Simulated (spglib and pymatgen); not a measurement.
**KSnI3 structure problem**

An unreduced description of a crystal follows.

```yaml
crystal:
  lattice:
    - [-10.24792, -0.90151, -5.05095]
    - [9.63690, -15.56322, 9.22933]
    - [-3.64513, 0.85941, 2.85343]
  atoms:
    - { symbol: I, position: [0.93782, 0.49298, 0.61238] }
    - { symbol: I, position: [0.55853, 0.82653, 0.32522] }
    - { symbol: I, position: [0.52461, 0.40127, 0.43388] }
    - { symbol: I, position: [0.68950, 0.10236, 0.47008] }
    - { symbol: I, position: [0.39364, 0.12544, 0.28902] }
    - { symbol: I, position: [0.94987, 0.32653, 0.93388] }
    - { symbol: I, position: [0.13327, 0.90127, 0.82522] }
    - { symbol: I, position: [0.71258, 0.62544, 0.97008] }
    - { symbol: I, position: [0.90348, 0.99298, 0.64672] }
    - { symbol: I, position: [0.17966, 0.23482, 0.11238] }
    - { symbol: I, position: [0.37056, 0.60236, 0.78902] }
    - { symbol: I, position: [0.14532, 0.73482, 0.14672] }
    - { symbol: K, position: [0.29168, 0.44131, 0.20685] }
    - { symbol: K, position: [0.63686, 0.28649, 0.70685] }
    - { symbol: K, position: [0.79146, 0.78649, 0.55225] }
    - { symbol: K, position: [0.44628, 0.94131, 0.05225] }
    - { symbol: Sn, position: [0.93535, 0.17270, 0.79457] }
    - { symbol: Sn, position: [0.81775, 0.55510, 0.29457] }
    - { symbol: Sn, position: [0.14779, 0.05510, 0.96453] }
    - { symbol: Sn, position: [0.26539, 0.67270, 0.46453] }
```

### Question
Reduce this cell to its standard setting and name the space group.

### Answer
Orthorhombic, point group mmm, Pearson symbol oP20; the primitive cell holds 20 atoms. Sites, in one of the equivalent choices of origin:

Space group Pnma (No. 62); a = 10.4488 Å, b = 4.7082 Å, c = 16.9976 Å, α = β = γ = 90.00°

| atom | site | symmetry | x | y | z |
|---|---|---|---|---|---|
| K | 4c | .m. | 0.4227 | 0.2500 | 0.1726 |
| Sn | 4c | .m. | 0.1650 | 0.2500 | 0.9412 |
| I | 4c | .m. | 0.1595 | 0.2500 | 0.5115 |
| I | 4c | .m. | 0.0172 | 0.2500 | 0.1209 |
| I | 4c | .m. | 0.1957 | 0.7500 | 0.2874 |

Structure: Materials Project mp-1097015, relaxed with DFT. Worked out with spglib and pymatgen to 0.01 Å.
